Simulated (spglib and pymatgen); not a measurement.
An unreduced description of a crystal follows.

```
Rb2CeO3
1.0
    3.18687     5.49982     0.00000
   -8.53283     0.00000     6.56238
    3.18687    -5.49982     0.00000
Ce O Rb
2 6 4
Cartesian
 -4.82071   2.98217   6.40403
 -4.82071  -4.34095   6.40403
  1.18761  -0.67939   1.04683
 -2.90956   2.62831   5.17588
  1.80098   2.62831   1.06980
 -2.90956  -3.98709   5.17588
  1.80098  -3.98709   1.06980
 -2.29619  -0.67939   5.19885
 -0.55429  -0.67939   3.12284
 -0.55429  -4.46756   3.12284
 -0.55429   3.10877   3.12284
 -4.82071  -0.67939   6.40403
```

Question: Reduce this cell to its standard setting and name the space group.

Answer: Monoclinic, point group 2/m, Pearson symbol mS24; the primitive cell holds 12 atoms. Sites, in one of the equivalent choices of origin:

Space group C2/m (No. 12); a = 6.374 Å, b = 11.000 Å, c = 6.908 Å, α = 90.00°, β = 108.21°, γ = 90.00°

```csv
atom,site,symmetry,x,y,z
Rb,2a,2/m,0.0000,0.0000,0.0000
Rb,2d,2/m,0.0000,0.5000,0.5000
Rb,4g,2,0.0000,0.3444,0.0000
Ce,4h,2,0.5000,0.3329,0.5000
O,4i,m,0.1661,0.0000,0.6837
O,8j,1,0.2365,0.1993,0.3128
```

Coordinates from mp-676666 of the Materials Project (computed, not measured). (spglib and pymatgen; tolerance 0.01 Å.)
